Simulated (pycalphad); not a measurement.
CALPHAD calculation (pycalphad, COST 507 light-alloy database (1999)), 1 atm. No gas phase is included, though pure Li and Mg would boil below 1650 K. The data set is of 1999 and partly superseded. Not assessed as a whole: an extrapolation from subsystems, which can miss ternary compounds. Diffusion is slow at the low end, where real alloys seldom reach equilibrium.

How does the equilibrium phase assembly of Al-4.419Li-5.302Cu-79.62Mg (wt.%) change on cooling from 1650 K to 350 K?


| T (K) | phases above | phases below |
|---|---|---|
| 821.4 | LIQUID | HCP_A3 + LIQUID |
| 762.5 | HCP_A3 + LIQUID | HCP_A3 + LAVES_C15 + LIQUID |
| 728.2 | HCP_A3 + LAVES_C15 + LIQUID | HCP_A3 + LAVES_C15 + LAVES_C36 + LIQUID |
| 727.3 | HCP_A3 + LAVES_C15 + LAVES_C36 + LIQUID | HCP_A3 + LAVES_C36 + LIQUID |
| 697.1 | HCP_A3 + LAVES_C36 + LIQUID | ALLI + HCP_A3 + LAVES_C36 + LIQUID |
| 696.6 | ALLI + HCP_A3 + LAVES_C36 + LIQUID | ALLI + HCP_A3 + LAVES_C36 |
| 389.7 | ALLI + HCP_A3 + LAVES_C36 | ALCULI_T1 + ALLI + HCP_A3 + LAVES_C36 |
| 387.8 | ALCULI_T1 + ALLI + HCP_A3 + LAVES_C36 | ALCULI_T1 + ALLI + HCP_A3 |
Changes were sought between steps of 50 K, so a narrower field can be missed.

Database names, with the compositions (at.%) that they take in these runs: LAVES_C15: Cu 37 Mg 33 Al 29; LAVES_C36: Al 31-35 Cu 32-35 Mg 33; ALLI: Li 50 Al 46 Mg 3; ALCULI_T1: Al 50 Li 25 Cu 25. HCP_A3 is hcp.
